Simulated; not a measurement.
Two spin states of CoH, each at its own minimum; 2S+1 = 1, 3, 5 were tried, and the measured ground state has 3. No spin–orbit coupling. Co is treated without relativity.

Each state is the lowest solution found for its spin in def2 and cc sets.

Correlated levels freeze the inner cores; with def2 sets outer-core shells near the valence are correlated too.

Run with Gaussian orbitals.

Task: What energy of the multiplicity-5 state above the multiplicity-3 state does CCSD/def2-TZVPP give?

Result: 0.40 eV

Task: What is the computed energy of the multiplicity-5 state above the multiplicity-3 state (CCSD(T)/def2-TZVPP)?

Result: 0.59 eV

Task: Estimate the energy of the multiplicity-5 state above the multiplicity-3 state that wB97X-V/def2-TZVPP returns for this input.

Result: 1.09 eV
